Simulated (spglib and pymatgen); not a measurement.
# LiFePO₄ structure problem

Space group Pnma (No. 62); a = 10.2362 Å, b = 5.9708 Å, c = 4.6549 Å, α = β = γ = 90.00°

```tsv
atom	site	symmetry	x	y	z
Li	4a	-1	0.0000	0.0000	0.0000
Fe	4c	.m.	0.2188	0.7500	0.4701
P	4c	.m.	0.0939	0.2500	0.4186
O	4c	.m.	0.0942	0.2500	0.7448
O	8d	1	0.1659	0.0456	0.2863
O	4c	.m.	0.4557	0.2500	0.2099
```

Primitive lattice vectors (Å):
```
10.2362   0.0000   0.0000
 0.0000   5.9708   0.0000
 0.0000   0.0000   4.6549
```

**Question.** Give the reciprocal lattice vectors (with 2π) and the volume of the Brillouin zone.

**Answer.** rows in 1/Å:
```
0.6138  0.0000  0.0000
0.0000  1.0523  0.0000
0.0000  0.0000  1.3498
```

Zone volume 0.8719 Å⁻³.

**Question.** Reduce the Γ-centred 4×6×7 Monkhorst–Pack mesh by symmetry and time reversal: how many points are left?

**Answer.** 48 of 168.

Structure: Materials Project mp-19017, relaxed with DFT. (spglib and pymatgen; tolerance 0.01 Å.)
